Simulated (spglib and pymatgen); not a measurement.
```yaml
crystal:
  lattice:
    - [2.14261, 1.23704, 13.88349]
    - [-2.14261, 1.23704, 13.88349]
    - [0.00000, -2.47407, 13.88349]
  atoms:
    - { symbol: Bi, position: [0.28867, 0.28867, 0.28867] }
    - { symbol: Bi, position: [0.71133, 0.71133, 0.71133] }
    - { symbol: Bi, position: [0.14596, 0.14596, 0.14596] }
    - { symbol: Bi, position: [0.85404, 0.85404, 0.85404] }
    - { symbol: Se, position: [0.00000, 0.00000, 0.00000] }
    - { symbol: Se, position: [0.41404, 0.41404, 0.41404] }
    - { symbol: Se, position: [0.58596, 0.58596, 0.58596] }
```

Give it as an XYZ file.


```xyz
7
Lattice="2.1426 1.2370 13.8835 -2.1426 1.2370 13.8835 0.0000 -2.4741 13.8835" Properties=species:S:1:pos:R:3 pbc="T T T"
Bi     0.0000     0.0000    12.0232
Bi     0.0000     0.0000    29.6272
Bi     0.0000     0.0000     6.0793
Bi     0.0000     0.0000    35.5712
Se     2.1426     1.2370    13.8835
Se     0.0000     0.0000    17.2451
Se     0.0000     0.0000    24.4054
```

Coordinates from mp-27607 of the Materials Project (computed, not measured). (spglib and pymatgen; tolerance 0.01 Å.)
